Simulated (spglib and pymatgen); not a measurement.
**VS$_{2}$ in P-3m1**

Space group P-3m1 (No. 164); a = b = 3.270 Å, c = 5.933 Å, α = β = 90.00°, γ = 120.00°

```json
[
 {"atom": "V", "site": "1a", "symmetry": "-3m.", "x": "0.0000", "y": "0.0000", "z": "0.0000"},
 {"atom": "S", "site": "2d", "symmetry": "3m.", "x": "0.3333", "y": "0.6667", "z": "0.2394"}
]
```

In the conventional cell, repeated periodically, the S atom at (0.3333, 0.6667, 0.2394) of the first cell is removed; no atom relaxes.

Question: What space group results, and how do the sites split?

Answer: Trigonal, point group 3m (order 6, from 12), Pearson symbol hP2. Sites in one of the equivalent settings:

Space group P3m1 (No. 156); a = b = 3.270 Å, c = 5.933 Å, α = β = 90.00°, γ = 120.00°

| atom | site | symmetry | x | y | z |
|---|---|---|---|---|---|
| V | 1a | 3m. | 0.0000 | 0.0000 | 0.0000 |
| S | 1c | 3m. | 0.6667 | 0.3333 | 0.7606 |

Structure: Materials Project mp-9561, relaxed with DFT. Analysis: spglib and pymatgen, 0.01 Å.
